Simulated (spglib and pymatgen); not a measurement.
This cell was written in a non-standard basis with a shifted origin.

```yaml
crystal:
  lattice:
    - [3.48272, -16.89790, 0.00000]
    - [3.48272, 16.89790, 4.47032]
    - [0.00000, -33.79580, 0.00000]
  atoms:
    - { symbol: Ge, position: [0.37279, 0.83210, 0.29805] }
    - { symbol: Ge, position: [0.00439, 0.83210, 0.35545] }
    - { symbol: Ge, position: [0.00439, 0.83210, 0.60905] }
    - { symbol: Ge, position: [0.14039, 0.33210, 0.44875] }
    - { symbol: Ge, position: [0.14039, 0.33210, 0.87975] }
    - { symbol: Ge, position: [0.63599, 0.83210, 0.66645] }
    - { symbol: Ge, position: [0.86839, 0.33210, 0.51575] }
    - { symbol: Ge, position: [0.50439, 0.33210, 0.38815] }
    - { symbol: Ge, position: [0.86839, 0.33210, 0.08475] }
    - { symbol: Ge, position: [0.50439, 0.33210, 0.57635] }
    - { symbol: Li, position: [0.62819, 0.83210, 0.24535] }
    - { symbol: Li, position: [0.38059, 0.83210, 0.86915] }
    - { symbol: Li, position: [0.62819, 0.83210, 0.09535] }
    - { symbol: Li, position: [0.13079, 0.33210, 0.02495] }
    - { symbol: Li, position: [0.38059, 0.83210, 0.71915] }
    - { symbol: Li, position: [0.87799, 0.33210, 0.65135] }
    - { symbol: Li, position: [0.87799, 0.33210, 0.93955] }
    - { symbol: Li, position: [0.13079, 0.33210, 0.31315] }
    - { symbol: Pr, position: [0.00439, 0.83210, 0.26125] }
    - { symbol: Pr, position: [0.50439, 0.33210, 0.92455] }
    - { symbol: Pr, position: [0.50439, 0.33210, 0.03995] }
    - { symbol: Pr, position: [0.00439, 0.83210, 0.14305] }
    - { symbol: Pr, position: [0.00439, 0.83210, 0.70325] }
    - { symbol: Pr, position: [0.00439, 0.83210, 0.82145] }
    - { symbol: Pr, position: [0.50439, 0.33210, 0.48225] }
```

Question: Find the space group, the conventional cell and the occupied Wyckoff positions.

Answer: Orthorhombic, point group mmm, Pearson symbol oS50; the primitive cell holds 25 atoms. Sites, in one of the equivalent choices of origin:

Space group Cmmm (No. 65); a = 6.965 Å, b = 33.796 Å, c = 4.470 Å, α = 90.00°, β = 90.00°, γ = 90.00°

```csv
atom,site,symmetry,x,y,z
Li,8q,..m,0.1881,0.0750,0.5000
Li,8p,..m,0.3132,0.1441,0.0000
Pr,4j,m2m,0.5000,0.3392,0.5000
Pr,4j,m2m,0.5000,0.2210,0.5000
Pr,4i,m2m,0.0000,0.4423,0.0000
Pr,2a,mmm,0.0000,0.0000,0.0000
Ge,8p,..m,0.1820,0.2155,0.0000
Ge,4j,m2m,0.5000,0.1268,0.5000
Ge,4i,m2m,0.0000,0.0941,0.0000
Ge,4h,2mm,0.1842,0.5000,0.5000
```

Coordinates from mp-1190840 of the Materials Project (computed, not measured). (spglib and pymatgen; tolerance 0.01 Å.)
